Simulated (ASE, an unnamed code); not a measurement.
# Localised basis functions on Ge(100) slab, H on both faces (108 atoms), part 2 of 2

Wanted: errors and times of a linear-scaling basis for Ge(100) slab, H on both faces (108 atoms). A setting counts as converged where the r.m.s. difference of forces stays under 1 % of the r.m.s. force.

unnamed code; Kohn-Sham DFT, PBE, PAW (set soft_2), plane waves.

The cell: 72 Ge and 36 H. Beside vacuum, support functions can miss their usual error bounds without a warning. Only the Γ point is sampled, in a cell whose shortest periodic width is 12 Å.

So far: The starting structure; Plane-wave single point.

**3. Distances and neighbours**

These statistics describe the geometry on which the runs were made.

Normalised to the volume that the atoms fill. Pair distribution functions g(r), in bins of 0.1 Å:

| r (Å) | total | Ge-Ge | Ge-H | H-H |
| --- | --- | --- | --- | --- |
| 1.35 | 0.00 | 0.00 | 0.00 | 0.00 |
| 1.45 | 1.87 | 0.00 | 1.40 | 11.20 |
| 1.55 | 4.47 | 0.00 | 8.00 | 8.29 |
| 1.65 | 0.00 | 0.00 | 0.00 | 0.00 |
| 1.75 | 0.00 | 0.00 | 0.00 | 0.00 |
| 1.85 | 0.00 | 0.00 | 0.00 | 0.00 |
| 1.95 | 0.00 | 0.00 | 0.00 | 0.00 |
| 2.05 | 0.00 | 0.00 | 0.00 | 0.00 |
| 2.15 | 0.00 | 0.00 | 0.00 | 0.00 |
| 2.25 | 0.00 | 0.00 | 0.00 | 0.00 |
| 2.35 | 0.24 | 0.54 | 0.00 | 0.00 |
| 2.45 | 5.58 | 11.70 | 0.00 | 3.57 |
| 2.55 | 0.64 | 0.57 | 0.00 | 3.43 |
| 2.65 | 0.00 | 0.00 | 0.00 | 0.00 |
| 2.75 | 0.00 | 0.00 | 0.00 | 0.00 |
| 2.85 | 0.82 | 0.00 | 1.84 | 0.00 |
| 2.95 | 0.34 | 0.00 | 0.78 | 0.00 |
| 3.05 | 0.00 | 0.00 | 0.00 | 0.00 |
| 3.15 | 0.00 | 0.00 | 0.00 | 0.00 |
| 3.25 | 1.34 | 0.00 | 3.01 | 0.00 |
| 3.35 | 0.46 | 0.00 | 1.04 | 0.00 |
| 3.45 | 0.00 | 0.00 | 0.00 | 0.00 |
| 3.55 | 0.00 | 0.00 | 0.00 | 0.00 |
| 3.65 | 0.00 | 0.00 | 0.00 | 0.00 |
| 3.75 | 0.00 | 0.00 | 0.00 | 0.00 |
| 3.85 | 0.00 | 0.00 | 0.00 | 0.00 |
| 3.95 | 3.47 | 6.35 | 0.00 | 5.85 |
| 4.05 | 4.52 | 7.29 | 1.61 | 5.08 |
| 4.15 | 0.44 | 0.00 | 0.99 | 0.00 |
| 4.25 | 2.09 | 0.00 | 3.74 | 3.89 |
| 4.35 | 0.56 | 0.00 | 1.04 | 0.91 |
| 4.45 | 0.00 | 0.00 | 0.00 | 0.00 |
| 4.55 | 0.00 | 0.00 | 0.00 | 0.00 |
| 4.65 | 2.51 | 5.43 | 0.00 | 0.89 |
| 4.75 | 2.11 | 3.99 | 0.00 | 3.04 |
| 4.85 | 0.10 | 0.00 | 0.23 | 0.00 |
| 4.95 | 0.69 | 0.00 | 1.54 | 0.00 |
| 5.05 | 0.01 | 0.00 | 0.02 | 0.00 |
| 5.15 | 0.25 | 0.00 | 0.57 | 0.00 |
| 5.25 | 0.34 | 0.00 | 0.77 | 0.00 |
| 5.35 | 0.80 | 0.00 | 1.79 | 0.00 |
| 5.45 | 0.09 | 0.00 | 0.00 | 0.81 |
| 5.55 | 0.10 | 0.06 | 0.00 | 0.71 |
| 5.65 | 1.94 | 3.13 | 0.00 | 4.94 |

Bonds by pair of elements; cutoffs follow the first minimum of g(r), held within bounds set by covalent radii, and pairs that aren't listed don't count as bonded:

| pair A-B | cutoff (Å) | bonds | mean length (Å) | spread (Å) | shortest (Å) | B about A | A about B |
| --- | --- | --- | --- | --- | --- | --- | --- |
| Ge-Ge | 2.88 | 126 | 2.45 | 0.031 | 2.37 | 3.5 | 3.5 |
| Ge-H | 1.94 | 36 | 1.53 | 0.029 | 1.46 | 0.5 | 1 |

How many atoms have how many bonded neighbours:

| element | mean | 1 | 4 |
| --- | --- | --- | --- |
| Ge | 4 | 0 | 72 |
| H | 1 | 36 | 0 |

Bond angles, per cent of each kind in bins of 5°:

| angle (°) | Ge-Ge-Ge | Ge-Ge-H | H-Ge-H |
| --- | --- | --- | --- |
| 105–110 | 71.6 | 69.4 | 55.6 |
| 110–115 | 28.4 | 30.6 | 44.4 |

Bond angles (no mean is given where the spread exceeds 20°):

| angle | count | mean (°) | spread (°) |
| --- | --- | --- | --- |
| Ge-Ge-Ge | 342 | 110 | 1.1 |
| Ge-Ge-H | 72 | 109 | 1.5 |
| H-Ge-H | 18 | 110 | 1.7 |

For some of the pairs, g(r) has its first main peak near 2.45 Å (Ge-Ge), 1.53 Å (Ge-H) and 1.50 Å (H-H). With the cutoffs above, all Ge atoms have 4 and all H atoms have 1 bonded neighbour. The Ge-Ge-Ge angle averages 110° with a spread of 1.1°.

A closer look about Ge41, which bears the longest force: 15 atoms, nearest first, numbered in the order of the input, with positions taken from that point.

| atom | x | y | z | distance (Å) | bonds | intrinsic-atomic-orbital charge (e) | Fx | Fy | Fz (eV/Å) |
| --- | --- | --- | --- | --- | --- | --- | --- | --- | --- |
| Ge41 | 0.00 | 0.00 | 0.00 | 0.00 | 4 | 0.14 | -0.65 | -1.20 | 1.02 |
| H93 | -0.05 | 1.20 | -0.84 | 1.46 | 1 | -0.05 | 0.02 | 0.88 | -0.85 |
| H94 | -0.05 | -1.28 | -0.86 | 1.54 | 1 | -0.05 | 0.04 | 0.36 | -0.10 |
| Ge66 | 1.94 | -0.04 | 1.42 | 2.40 | 4 | -0.03 | 0.71 | 0.43 | 0.31 |
| Ge42 | -2.06 | -0.02 | 1.43 | 2.50 | 4 | -0.03 | 0.48 | -0.07 | -0.24 |
| H90 | -0.04 | -2.76 | -0.86 | 2.89 | 1 | -0.05 | -0.03 | -0.34 | 0.00 |
| H85 | 0.00 | 2.76 | -0.84 | 2.89 | 1 | -0.06 | -0.06 | 0.19 | -0.13 |
| Ge65 | 4.00 | -0.01 | 0.01 | 4.00 | 4 | 0.13 | -0.38 | -0.12 | 0.77 |
| Ge43 | -2.03 | 1.98 | 2.82 | 4.00 | 4 | 0.01 | -0.15 | -0.05 | 0.13 |
| Ge33 | -0.05 | -4.01 | 0.04 | 4.01 | 4 | 0.13 | 0.03 | 0.05 | -0.22 |
| Ge25 | -0.05 | 4.02 | 0.04 | 4.02 | 4 | 0.13 | 0.21 | -0.24 | 0.08 |
| Ge67 | 1.96 | 2.01 | 2.87 | 4.02 | 4 | 0.00 | -0.32 | -0.56 | -0.24 |
| Ge17 | -4.03 | -0.02 | 0.00 | 4.03 | 4 | 0.14 | -0.27 | 0.22 | 1.03 |
| Ge35 | -2.03 | -2.03 | 2.84 | 4.04 | 4 | 0.01 | -0.48 | 0.21 | 0.08 |
| Ge59 | 1.99 | -2.01 | 2.89 | 4.04 | 4 | 0.01 | -0.29 | 0.06 | -0.17 |

The column of bonds counts only the pairs Ge-Ge within 2.88 Å, Ge-H within 1.94 Å; other neighbours, such as metal atoms beside each other in a compound, aren't counted, and periodic images can show an atom twice.

**4. Support functions medium**

The cell is solved in localised support functions.

This step: Kohn-Sham DFT, PBE, PAW (set soft_2), localised support functions (medium) (unnamed code).

The input, input.yaml:

```yaml
crystal:
  lattice:
    - [12.00243, 0.0, 0.0]
    - [0.0, 12.00243, 0.0]
    - [0.0, 0.0, 23.66819]
  atoms:
    [... the 108 atom lines of step 2 ...]
kpoints:
  mp_grid: { grid: [1, 1, 1] }
hamiltonian:
  xc: pbe
scf:
  occupations: { method: gaussian, width: 0.05 }
  eigensolver: { kind: { support_functions: { accuracy: medium } } }
  mixing: { beta: 0.2 }
  max_iter: 150
output:
  forces: true
  eigenvalues: true
```

Run with:

```
dft run input.yaml --threads 8 --pin off --max-ram 15872MiB --backend cpu --events-out ev --progress --plain --runs-dir out
```

Numbers of over 12 decimals in the logs are rounded to 6 here.

The program printed:

```text
Warning: scf.eigensolver.kind.support_functions: disabling space-group detection — the functions' gradient is summed over unrotated k-points, so no spatial operation reduces the k-mesh or symmetrises the density; time reversal is kept, so that k and −k are solved as one point where they differ and the mesh holds both, and exact exchange and, on two spinor components, a DFT+U term hold to it where the run has them: [...]
settings of this run that can trade accuracy for cost: scf.eigensolver.kind.support_functions [...]
[...]
Crystal: 108 atoms, lattice volume = 3409.600 Å³
Basis set: ecut = 420 eV, 66647 PW (Γ), exchange–correlation on 162×162×320 points (8 copies of the dense FFT grid, shifted against one another)
Bands: 627, of which v1, the nominal top of the filled ones, is band 522 counted from 1 (521 counted from 0)
Symmetry: 1 space group operations
k-points: 1
[...]
SCF iter   1: F=—  HF=-309777.884405 eV  |F-HF|=—  |Δ(HF+E_count)|=         —  Δρ=3.27e-2  dr2=2.93e1  ethr=1.00e-1
[...]
SCF iter  14: F=-309788.616137 eV  HF=-309788.616134 eV  |F-HF|=2.74e-6  |Δ(HF+E_count)|=   1.36e-5  Δρ=7.66e-6  dr2=1.51e-6  ethr=4.46e-10
SCF 1 converged in 14 iterations: F = -309788.624934 eV  dr2 = 1.51e-6
[...]
SCF converged after 14 iterations
Stability not checked: this state was not tested for a lower state beside it, because the mixer in use, unlike msr1, does not test its closes by its own steps (another_mixer; see scf.mixing.algorithm and scf.lower_state_search)
Free energy (F): -309788.624934 eV
[...]
Internal energy: -309788.624934 eV  (E = F + TS)
E sigma→0 (E₀):  -309788.624934 eV
Fermi energy:    2.348334 eV
[...]
--- Forces (eV/Å), atoms counted from 1 ---
  atom   1  Ge     0.34489574    -0.47059497     0.96184420
  atom   2  Ge     0.16095458    -0.30426925    -0.21680736
  atom   3  Ge     0.07045145     0.30809164     0.51107496
  atom   4  Ge    -0.33657294     0.07707334    -0.19077753
  atom   5  Ge     0.51372618     0.14250752    -0.07524843
  atom   6  Ge    -0.30068175    -0.40868162    -0.18418154
  atom   7  Ge    -0.79751322     0.26975926     0.11091398
  atom   8  Ge     0.66307922     0.23058891     0.07456372
  atom   9  Ge    -0.03496162     1.38358269     0.63066698
  atom  10  Ge     0.14324409    -0.19864885    -0.33990781
  atom  11  Ge     0.02706311     0.05144064     0.15943718
  atom  12  Ge    -0.22419918    -0.38325853    -0.16808169
  atom  13  Ge     0.20692141     0.13904725     0.35381924
  atom  14  Ge    -0.35323342    -0.20472020    -0.40177964
[...]
atom 107  H      0.00682337    -0.35884624     0.05325442
  atom 108  H     -0.01679813     0.11764999     0.21954709
  max |Σ_I F_I| component: 6.79e-3 eV/Å
--- Band table (eV) ---
[...]
```

Elapsed: 91 s, on 8 threads of Arm Neoverse V2, shared host; peak memory 5.1 GiB; 12 min of CPU time.

The program notes that the band table was not solved further than the SCF left it and it switched symmetry off.

Keys that differ from the reference: support_functions.accuracy = "medium", scf.max_iter = 150 and scf.mixing.beta = 0.2.

Forces differ from the reference by 1.0 meV/Å r.m.s., 0.28 % of their size, well within a tolerance of 1 %; the energy by -1.7 meV/atom. It took 91 s and 14 cycles; the reference's time can't be set against it, since the two runs asked for unlike analyses.

**5. What each setting buys**

Differences are against the plane-wave reference (Kohn-Sham DFT, PBE, PAW (set soft_2), plane waves), whose r.m.s. force component is 0.364 eV/Å. Energies are set beside the reference only for runs with its functional, potentials and electron count. Times are for 8 threads of Arm Neoverse V2, shared host. The reference's time includes the DOS and grids, which some other runs skip.

| run | Δ force, r.m.s. (meV/Å) | share of r.m.s. force (%) | Δ energy (meV/atom) | Δ gap (eV) | cycles | time | host memory (GiB) |
| --- | --- | --- | --- | --- | --- | --- | --- |
| reference | - | - | - | - | 11 | 54 s | 4.9 |
| support functions medium | 1.03 | 0.284 | -1.71 | 1.0e-4 | 14 | 91 s | 5.1 |

**6. Summary of results**

- free energy per atom: -2868.4115 eV/atom
- r.m.s. force component: 0.3637 eV/Å
- gap (highest filled to lowest empty level): 0.9768 eV
- potential in mid-vacuum, over the Fermi level: 3.826 eV
- wall time of the 2 DFT runs: 2.4 min

What this shows: Against plane waves at 420 eV, the forces differ by 1.0 meV/Å (0.28 %) with support functions medium. At 108 atoms the run with support functions medium takes roughly 1.7 times the time of plane waves (whose run also made extra analyses, so the like-for-like ratio is larger), in 14 SCF cycles against 11. Differences between support functions and plane waves include what basis error the plane-wave run still has.

Filled and empty levels are parted by 0.977 eV at Γ alone; the mesh holds the band edges only if they fold onto it, so the gap at this level can be narrower or closed, and states at the surface or the caps may set it. The potential stands 4.31 eV above the highest filled level over the upper face and 4.31 eV under the lower one, a reading of the ionisation potential at this level on the run's k-points. With the cutoffs above, all Ge atoms have 4 and all H atoms have 1 bonded neighbour.

Caveats: The geometry was built by rule, was displaced at random and isn't relaxed at this level: its force components are 0.36 eV/Å r.m.s.

[Logs are printed without paths, hosts, clocks, repeated set-up lines and the standing remarks that a program may print on its own settings, such as how far it seeks lower states.]

[Hosts, paths, dates, database ids (printed as entryN), source tags and the programs' standing remarks are cut or masked in the printed files.]
